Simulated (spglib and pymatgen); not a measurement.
## GdRh$_{3}$: one structure

A powder of GdRh3 is hexagonal.

Simulated powder pattern, Cu Kα1, λ = 1.54056 Å (kinematic, ideal powder, no thermal factors, no anomalous dispersion; the 18 strongest lines at most, above 1 %, up to 2θ = 90°):

| 2θ (°) | I/Imax (%) |
|---|---|
| 32.34 | 49 |
| 34.17 | 36 |
| 39.66 | 11 |
| 40.01 | 37 |
| 40.10 | 100 |
| 41.30 | 15 |
| 41.39 | 19 |
| 42.72 | 32 |
| 44.98 | 10 |
| 46.62 | 7.0 |
| 60.02 | 16 |
| 63.02 | 16 |
| 64.08 | 9.0 |
| 65.18 | 23 |
| 66.05 | 7.0 |
| 71.97 | 24 |
| 81.12 | 7.1 |
| 86.58 | 13 |

Problem. Assign Miller indices and find the cell.

Solution. Centring P, a = b = 5.244 Å, c = 17.436 Å, α = β = 90.00°, γ = 120.00°. Lines: 32.34° (1 0 -1 5), 34.17° (1 1 -2 0), 39.66° (2 0 -2 0), 40.01° (2 0 -2 1), 40.10° (1 1 -2 4), 41.30° (1 0 -1 7), 41.39° (0008), 42.72° (2 0 -2 3), 44.98° (2 0 -2 4), 46.62° (1 1 -2 6), 60.02° (2 1 -3 5), 63.02° (2 0 -2 9), 64.08° (1 1 -2 10), 65.18° (3 0 -3 4), 66.05° (2 1 -3 7), 71.97° (2 2 -4 0), 81.12° (3 1 -4 5), 86.58° (2 2 -4 8). The structure behind the pattern has space group P6₃/mmc (No. 194); the lines alone need not fix it.

Coordinates from mp-1191219 of the Materials Project (computed, not measured). By spglib and pymatgen, symprec 0.01 Å.
